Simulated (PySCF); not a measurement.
The same groups moved round the core (styrene silyl+vinyl). Isolated molecules, 0 K electronic values unless said otherwise. One relaxed conformer stands for each flexible species; it need not be the lowest. Strings in code marks are SMILES.

Quantity: electronic energy of isomers of C10H12Si relative to `C=C/C=C/c1ccc([SiH3])cc1` (C–C–C–C torsion 180°, C–C–C–C torsion -2°), in eV.

Case: `C=C/C(=C/[SiH3])c1ccccc1` (C–C–C–C torsion -174°, C–C–C–C torsion -118°). Geometry of `c1ccccc1/C(=C\[SiH3])C=C` (neutral, multiplicity 1, Å):

```xyz
23

C     -1.4969    -2.3883    -1.1990
C     -2.0298    -1.2254    -0.7914
C     -1.3046    -0.1113    -0.1626
C     -1.9800     0.9628     0.3198
Si    -1.2396     2.5124     1.0711
C      0.1816    -0.1959    -0.0563
C      0.9864    -0.2577    -1.2063
C      2.3774    -0.2924    -1.0983
C      2.9863    -0.2776     0.1608
C      2.1953    -0.2267     1.3106
C      0.8030    -0.1861     1.2021
H     -2.1220    -3.1645    -1.6472
H     -0.4310    -2.6033    -1.0915
H     -3.1077    -1.0653    -0.9083
H     -3.0739     0.9337     0.2254
H     -1.0384     2.3815     2.5470
H      0.0698     2.8516     0.4481
H     -2.1985     3.6365     0.8517
H      0.5133    -0.2635    -2.1906
H      2.9906    -0.3277    -2.0020
H      4.0753    -0.3063     0.2439
H      2.6626    -0.2196     2.2983
H      0.1850    -0.1547     2.1022
```

Problem. What electronic energy of isomers of C10H12Si relative to `C=C/C=C/c1ccc([SiH3])cc1` (C–C–C–C torsion 180°, C–C–C–C torsion -2°) does PBE-D3(BJ)/def2-TZVP // B3LYP-D3(BJ)/def2-SVP (PySCF) give?

Solution. 0.134 eV.
